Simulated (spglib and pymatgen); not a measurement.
# YMgPd: one structure

The cell below is in an arbitrary setting: basis, origin, orientation and order of atoms are not standard.

```yaml
crystal:
  lattice:
    - [3.70601, 6.41901, 4.09334]
    - [3.70601, -6.41901, -4.09334]
    - [-7.41203, 0.00000, -4.09334]
  atoms:
    - { symbol: Mg, position: [0.93130, 0.69422, 0.40458] }
    - { symbol: Mg, position: [0.20254, 0.45130, 0.91874] }
    - { symbol: Mg, position: [0.93130, 0.93714, 0.16166] }
    - { symbol: Pd, position: [0.68838, 0.36088, 0.49499] }
    - { symbol: Pd, position: [0.18838, 0.19422, 0.66166] }
    - { symbol: Pd, position: [0.68838, 0.02755, 0.82832] }
    - { symbol: Y, position: [0.77657, 0.78241, 0.66166] }
    - { symbol: Y, position: [0.77657, 0.19422, 0.24985] }
    - { symbol: Y, position: [0.01200, 0.60603, 0.07347] }
```

Task: What is the symmetry of this crystal? Give space group, standard cell and sites.

Result: Hexagonal, point group -6m2, Pearson symbol hP9; the primitive cell holds 9 atoms. Sites, in one of the equivalent choices of origin:

Space group P-62m (No. 189); a = b = 7.412 Å, c = 4.093 Å, α = β = 90.00°, γ = 120.00°

| atom | site | symmetry | x | y | z |
|---|---|---|---|---|---|
| Y | 3g | m2m | 0.4118 | 0.4118 | 0.5000 |
| Mg | 3f | m2m | 0.0000 | 0.2429 | 0.0000 |
| Pd | 2c | -6.. | 0.3333 | 0.6667 | 0.0000 |
| Pd | 1b | -62m | 0.0000 | 0.0000 | 0.5000 |

The structure is the DFT-relaxed one (GGA, GGA+U or r2SCAN) of Materials Project entry mp-12696. Worked out with spglib and pymatgen to 0.01 Å.
